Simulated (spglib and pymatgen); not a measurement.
Given:

```
Ti6H2O13
1.0
    7.45725    -1.88519     0.00000
    7.45725     1.88519     0.00000
   -1.24403     0.00000     9.30201
Ti H O
6 2 13
Direct
  0.88550   0.88550   0.90800
  0.11450   0.11450   0.09200
  0.83360   0.83360   0.55170
  0.16640   0.16640   0.44830
  0.77130   0.77130   0.22710
  0.22870   0.22870   0.77290
  0.00020   0.00020   0.68690
  0.99980   0.99980   0.31310
  0.00000   0.00000   0.00000
  0.76260   0.76260   0.75150
  0.23740   0.23740   0.24850
  0.93560   0.93560   0.69830
  0.06440   0.06440   0.30170
  0.70300   0.70300   0.43420
  0.29700   0.29700   0.56580
  0.87450   0.87450   0.38160
  0.12550   0.12550   0.61840
  0.64250   0.64250   0.12510
  0.35750   0.35750   0.87490
  0.83020   0.83020   0.07610
  0.16980   0.16980   0.92390
```

**Question.** What is the symmetry of this crystal? Give space group, standard cell and sites.

**Answer.** Monoclinic, point group 2/m, Pearson symbol mS42; the primitive cell holds 21 atoms. Sites, in one of the equivalent choices of origin:

Space group C2/m (No. 12); a = 14.915 Å, b = 3.770 Å, c = 9.385 Å, α = γ = 90.00°, β = 97.62°

| atom | site | symmetry | x | y | z |
|---|---|---|---|---|---|
| Ti | 4i | m | 0.1145 | 0.0000 | 0.0920 |
| Ti | 4i | m | 0.1664 | 0.0000 | 0.4483 |
| Ti | 4i | m | 0.2713 | 0.5000 | 0.2271 |
| H | 4i | m | 0.0002 | 0.0000 | 0.6869 |
| O | 2a | 2/m | 0.0000 | 0.0000 | 0.0000 |
| O | 4i | m | 0.2374 | 0.0000 | 0.2485 |
| O | 4i | m | 0.0644 | 0.0000 | 0.3017 |
| O | 4i | m | 0.2970 | 0.0000 | 0.5658 |
| O | 4i | m | 0.1255 | 0.0000 | 0.6184 |
| O | 4i | m | 0.1425 | 0.5000 | 0.1251 |
| O | 4i | m | 0.3302 | 0.5000 | 0.0761 |

The structure is the DFT-relaxed one (GGA, GGA+U or r2SCAN) of Materials Project entry mp-1191976. Analysis: spglib and pymatgen, 0.01 Å.
